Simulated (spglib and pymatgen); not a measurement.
## Tl3GaF6 structure problem

A powder of Tl₃GaF₆ is cubic.

Simulated powder pattern, Cu Kα, λ = 1.54184 Å (kinematic, ideal powder, no thermal factors, no anomalous dispersion; the 18 strongest lines at most, above 1 %, up to 2θ = 90°):

| 2θ (°) | I/Imax (%) |
|---|---|
| 17.10 | 4.6 |
| 19.77 | 1.7 |
| 28.11 | 100 |
| 33.09 | 5.8 |
| 34.60 | 5.1 |
| 40.17 | 28 |
| 43.95 | 4.2 |
| 45.16 | 1.5 |
| 49.74 | 42 |
| 52.99 | 1.7 |
| 58.11 | 18 |
| 61.05 | 1.5 |
| 65.77 | 21 |
| 69.43 | 1.4 |
| 73.00 | 5.9 |
| 79.95 | 24 |
| 82.52 | 1.8 |
| 86.76 | 2.9 |

Q: Index the lines and give the lattice centring and cell parameters.

A: With 1/d² = (h² + k² + l²)/a², the values of sin²θ stand in the ratios 3 : 4 : 8 : 11 : 12 : 16 : 19 : 20 : 24 : 27 : 32 : 35 : 40 : 44 : 48 : 56 : 59 : 64. Centring F, a = 8.9795 Å, b = 8.9795 Å, c = 8.9795 Å, α = 90.00°, β = 90.00°, γ = 90.00°. Lines: 17.10° (111), 19.77° (200), 28.11° (220), 33.09° (311), 34.60° (222), 40.17° (400), 43.95° (331), 45.16° (420), 49.74° (422), 52.99° (333)+(511), 58.11° (440), 61.05° (531), 65.77° (620), 69.43° (622), 73.00° (444), 79.95° (642), 82.52° (731)+(553), 86.76° (800). The structure behind the pattern has space group Fm-3m (No. 225); the lines alone need not fix it.

Structure: Materials Project mp-1205554, relaxed with DFT. By spglib and pymatgen, symprec 0.01 Å.
